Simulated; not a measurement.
A run for the program: R-B97M-V/def2-TZVPPD on PH3 (SMILES P). Files ending in .json are basis or fitting sets from the Basis Set Exchange.

Input for the program:
```yaml
crystal:
  periodic: [false, false, false]
  atoms:
    - {symbol: P, position_ang: [0.16397396, 0.56537248, -0.26263682]}
    - {symbol: H, position_ang: [1.43979831, 0.92575185, -0.75946800]}
    - {symbol: H, position_ang: [0.14944184, -0.69933217, -0.89887504]}
    - {symbol: H, position_ang: [-0.54722378, 1.21843160, -1.29842218]}
basis:
  gaussian:
    orbitals: def2-TZVPPD.json
hamiltonian:
  xc: {name: B97M-V}
scf: {lower_state_search: off}
```

Give the final energy of this run.

-343.0634 hartree.
